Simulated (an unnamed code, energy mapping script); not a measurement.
# Spin model of MnI from collinear orders, part 3 of 3

How strongly do the moments of MnI couple under PBE+U with a computed U? The plan is to run several orders and fit a Heisenberg model.

PBE with U on Mn d by linear response, ortho-atomic projectors; plane waves, U on orthogonalised atomic orbitals unless named otherwise, collinear spin, no spin–orbit coupling.

So far. Step 9 (Uncompensated ++− start in cell C (6 atoms)): The run ends ferrimagnetic, 75.28 meV a magnetic atom below the parallel order of its cell (energies taken at zero occupation width, not the printed F). Step 10 (Parallel start in cell D (6 atoms)): The run ends ferromagnetic. For each magnetic atom its energy differs from the parallel run of the first cell by 0.13 meV, an error that one common reference would have brought in.

## Step 11: Uncompensated ++− start in cell D (6 atoms)

Level of this step: PBE with U = 2.72 eV on Mn d, ortho-atomic projectors (unnamed code).

This order reverses 5.33 of the 12 neighbours at 5.21 Å and 1.33 of the 6 neighbours at 7.36 Å, counted for an average magnetic atom.

Input file input.yaml:

```yaml
crystal:
  lattice:
    - [0.0, 3.681062287, 3.681062287]
    - [0.0, 3.681062287, -3.681062287]
    - [-11.043186861, -3.681062287, 0.0]
  atoms:
    - { symbol: Mn, position: [0.416666667, 0.916666667, 0.833333333], spin: 4.5 }
    - { symbol: Mn, position: [0.75, 0.25, 0.5], spin: 4.5 }
    - { symbol: Mn, position: [0.083333333, 0.583333333, 0.166666667], spin: -4.5 }
    - { symbol: I, position: [0.0, 0.0, 0.0] }
    - { symbol: I, position: [0.333333333, 0.333333333, 0.666666667] }
    - { symbol: I, position: [0.666666667, 0.666666667, 0.333333333] }
magnetization:
  spin_polarized: true
kpoints:
  mp_grid: { grid: [7, 7, 7] }
hamiltonian:
  xc: pbe
  hubbard:
    sites:
      - { species: Mn, l: d, u_eff: 2.72 }
      - { site: 0, l: d, u_eff: 2.72, starting_ns: [{ spin: up, occupation_matrix: mn1_major }, { spin: down, occupation_matrix: mn1_minor }] }
      - { site: 1, l: d, u_eff: 2.72, starting_ns: [{ spin: up, occupation_matrix: mn1_major }, { spin: down, occupation_matrix: mn1_minor }] }
      - { site: 2, l: d, u_eff: 2.72, starting_ns: [{ spin: up, occupation_matrix: mn1_minor }, { spin: down, occupation_matrix: mn1_major }] }
    projectors: ortho-atomic
    occupation_matrices:
      mn1_major:
        matrix:
          - [0.999, 0.0, 0.0, 0.0, 0.0]
          - [0.0, 0.999, 0.0, 0.0, 0.0]
          - [0.0, 0.0, 0.999, 0.0, 0.0]
          - [0.0, 0.0, 0.0, 0.999, 0.0]
          - [0.0, 0.0, 0.0, 0.0, 0.999]
      mn1_minor:
        matrix:
          - [0.006, 0.0, 0.0, 0.0, 0.0]
          - [0.0, 0.027, 0.0, 0.0, 0.0]
          - [0.0, 0.0, 0.027, 0.0, 0.0]
          - [0.0, 0.0, 0.0, 0.006, 0.0]
          - [0.0, 0.0, 0.0, 0.0, 0.027]
scf:
  occupations: { method: fermi_dirac, width: 0.05 }
output:
  eigenvalues: true
```

The run is started by

```
$ dft run input.yaml --threads 4 --pin off --max-ram 8192MiB --backend cpu --events-out ev --progress --plain --runs-dir out
```

Numbers of over 12 decimals in the logs are rounded to 6 here.

Output:

```text
[...]
Crystal: 6 atoms, lattice volume = 299.275 Å³
Basis set: ecut = 420 eV, 5829 PW (Γ)
Bands: 66, of which v1, the nominal top of the filled ones, is band 48 counted from 1 (47 counted from 0)
Symmetry: 8 space group operations
[...]
k-points: 40 of 343 (time reversal used)
[...]
Starting moments: Σ|m| = 13.5 μB on 3 of 6 sites
[...]
k-point 0 ↑: bands = [... 44 lower, 0.6486, 0.6486, 1.0486, 1.0734, 1.0734, 2.4249, 4.0757, 4.8399, ... 14 higher]
  k-point 1 ↑: bands = [... 44 lower, 0.6731, 0.6731, 0.9745, 1.0636, 1.0636, 2.5157, 4.0057, 4.8428, ... 14 higher]
  k-point 2 ↑: bands = [... 44 lower, 0.7234, 0.7234, 0.8051, 1.0386, 1.0386, 2.7301, 3.8277, 4.8479, ... 14 higher]
  k-point 39 ↓: bands = [... 44 lower, 4.3262, 4.9035, 4.9954, 4.9956, 5.0086, 5.1223, 5.1354, 5.1548, ... 14 higher]
Occupation matrices written to <dir>
[key lines of the parts left out:]
SCF converged after 14 iterations
Magnetization: 5.9118 μB (50.9559 up, 45.0441 down)
Free energy (F): -34229.893113 eV
Fermi energy:    4.542736 eV
```

It took 84 s on 4 threads of Arm Neoverse V1, shared host; peak memory 1.6 GiB; 5 min of CPU time.

The run ends ferrimagnetic, 60.00 meV a magnetic atom below the parallel order of its cell (energies taken at zero occupation width, not the printed F).

## Step 12: The fit

Each energy difference is a sum of couplings weighted by the pairs that the order reverses. A few near shells are fitted to the differences by least squares. Energies are those extrapolated to zero occupation width, not the free energies F.

Energies from the parallel order of the same cell:

```
                      order  atoms  energy (meV a magnetic atom)  moments (μB)  moments kept as typed  opposed neighbours at 5.21, 7.36 Å
         parallel in cell A      4                          0.00          5.17                    yes                                0, 0
   compensated +− in cell A      4                        -83.90          5.11                    yes                                8, 0
         parallel in cell B      4                          0.00          5.16                    yes                                0, 0
   compensated +− in cell B      4                        -64.75          5.13                    yes                                6, 6
         parallel in cell C      6                          0.00          5.17                    yes                                0, 0
uncompensated ++− in cell C      6                        -75.28  5.07 to 5.15                    yes                          6.67, 2.67
         parallel in cell D      6                          0.00          5.17                    yes                                0, 0
uncompensated ++− in cell D      6                        -60.00  5.09 to 5.14                    yes                          5.33, 1.33
```

Fitted to E = −Σ J e·e over ordered pairs of unit vectors (J > 0 favours parallel moments):

```
 pair  distance (Å)  neighbours  J (meV)
Mn–Mn          5.21          12    -5.39
Mn–Mn          7.36           6   -0.140
```

Adding the shell at 9.02 Å gives -5.4, -0.14 and 0.025 meV and a mean-field temperature of 168 K.

Limits of this fit: some orders are gapless and others have a gap.

In mean field these couplings order at 165 K, and give a Curie–Weiss temperature of -507 K.

## Step 13: Ordering temperature by Monte Carlo

Mean field ignores fluctuations and overstates the ordering temperature, so the model is also sampled. The heat capacity peaks where order sets in.

Classical unit spins with these couplings on 8×8×6 copies of a cell that holds the lowest order (768 spins), heat-bath sweeps, cooled from random directions, 1177 sweeps to settle and 3532 measured at each temperature, averaged over 4 runs.

```
T (K)  order along the lowest pattern  net moment  heat capacity (k_B a spin)
 19.8                            0.04        0.01                        1.04
 33.8                            0.05        0.01                        1.08
 54.9                            0.06        0.01                        1.97
 68.9                            0.08        0.01                        1.00
 82.9                            0.07        0.01                        0.82
  104                            0.06        0.01                        0.64
  118                            0.06        0.01                        0.55
  132                            0.06        0.01                        0.48
  146                            0.05        0.02                        0.42
  167                            0.05        0.02                        0.36
  181                            0.05        0.02                        0.34
```

The smoothed heat capacity peaks at 54.2 K. The order column follows one pattern alone; equivalent domains or another pattern share the rest.

## Step 14: Against another level

The first set of orders, under PBE+U (4 eV), took 30 min of CPU time summed over its finished orders (seed run apart), these 33 min, beside 3.8 min for the response run.

```
                           quantity  this set  first set
                   J at 5.21 Å, meV     -5.39      -4.08
                   J at 7.36 Å, meV    -0.140     -0.195
ordering temperature, mean field, K       165        123
 heat-capacity peak, Monte Carlo, K      54.2       40.8
```

The coupling that led in the first set goes from -4.08 to -5.39 meV.

## Step 15: Outcome

- lowest order tried: compensated +− in cell A
- largest fitted value, Mn–Mn at 5.21 Å: -5.39 meV
- ordering temperature, mean field: 165 K
- heat-capacity peak, Monte Carlo: 54.2 K

What this shows: Of the orders tried, MnI prefers the order “compensated +− in cell A” under PBE+U (2.72 eV, computed), with 8 of 12 neighbours at 5.21 Å and 0 of 6 neighbours at 7.36 Å opposed, and the heat capacity of the fitted model peaks near 54 K (Monte Carlo, classical spins). The model's best pattern is not among the orders that were run. The coupling at 5.21 Å is 1.3 times that of the first set, at 1.2 times the CPU time. The largest fitted coupling is the Mn–Mn pair at 5.21 Å, antiferromagnetic at -5.4 meV, across a ligand at about 109°. The orders also reverse pairs at 9.02 and 10.41 Å, which are not fitted, so the fitted values hold their part too. With 4 differences for 2 couplings the fit misses by 2.6 meV at most, a small part of the spread. In the fitted orders moments change by up to 1.9 % against the parallel run of the same cell, so their size stays put. The fit is in doubt: some orders are gapless and others have a gap. The couplings are then rough, the small ones most of all. Monte Carlo puts the peak at 0.33 of the mean-field temperature, low enough to point to frustration or weakly coupled layers or chains. In tests on simple cubic and body-centred models such peaks lay 5 to 6 % under the bulk value. On cooling, the order along the one computed pattern stays at or under 0.09: the model settles in an equivalent domain, a degenerate mixture or another order. The Curie–Weiss temperature is 9.4 times the peak temperature in size, a mark of frustration.

[Logs and program files are shortened in this print: banners, set-up blocks, solver, clock and traceback lines can be left out without a mark of their own.]

[Logs are printed without paths, hosts, clocks, repeated set-up lines and the standing remarks that a program may print on its own settings, such as how far it seeks lower states.]

[Hosts, paths, dates, database ids (printed as entryN), source tags and the programs' standing remarks are cut or masked in the printed files.]

[Where a cell is said to come from a database of computed structures, the database is the Materials Project.]
